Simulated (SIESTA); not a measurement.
SIESTA 5.4.2, DFT, PBE, numerical atomic orbitals DZP, PseudoDojo PBE standard norm-conserving (rewritten from UPF to PSML): TiO2, atoms displaced (from the phase in space group 74, mp-1041565) (O8Ti4), 12 atoms. Basis and mesh were picked for this test and aren't claimed converged.

| Property | Result |
|---|---|
| cell | 5.52, 5.52, 5.52 Å; 114.8, 106.9, 106.9° |
| distance to the nearest atom | 1.88 to 1.96 Å |
| task | md |
| k mesh | 4×6×6 |
| PAO.BasisSize | DZP |
| PAO.EnergyShift | 0.01 Ry |
| MeshCutoff | 300 Ry |
| ElectronicTemperature | 300 K |
| MaxSCFIterations | 200 |
| SCF.Mixer.Method | Pulay |
| SCF.Mixer.History | 6 |
| SCF.DM.Tolerance | 0.0001 |
| Diag.ParallelOverK | true |
| MD.TypeOfRun | Verlet |
| MD.InitialTimeStep | 1 |
| MD.FinalTimeStep | 6 |
| MD.LengthTimeStep | 1 fs |
| MD.InitialTemperature | 0 K |
| SolutionMethod | diagon (default) |
| Diag.Algorithm | Divide-and-Conquer (default) |
| SCF.Mix | Hamiltonian (default) |
| SCF.H.Tolerance | 0.001 eV (default) |
| SCF.Mixer.Variant | stable (default) |
| k-points | 89 |
| basis orbitals | 180 |
| electrons | 96 |
| real-space mesh | 54×50×50 |

One run each.

All on 2 ranks. Base settings, kept where nothing else is said: SCF.Mixer.Weight = 0.25, DM.History.Depth = 1 (default), DM.AllowReuse = true (default). The settings tried:
- SCF.Mixer.Weight = 0.4
- DM.AllowReuse = false
- DM.History.Depth = 0
- DM.History.Depth = 2
- the base settings
- DM.History.Depth = 4
- DM.History.Depth = 3

Question: Which settings need the fewest SCF iterations (all steps, the first included), which the most, and do any fail to converge?

Answer: Fewest SCF iterations (all steps, the first included): DM.History.Depth = 2 (29); DM.History.Depth = 3 (29); DM.History.Depth = 4 (29). Most among those that reach the base run's result: DM.AllowReuse = false (72). All converged.

```tsv
setting	SCF iterations (all steps, the first included)	end
DM.History.Depth = 2	29	converged
DM.History.Depth = 3	29	converged
DM.History.Depth = 4	29	converged
the base settings	34	converged
DM.History.Depth = 0	34	converged
SCF.Mixer.Weight = 0.4	36	converged
DM.AllowReuse = false	72	converged
```
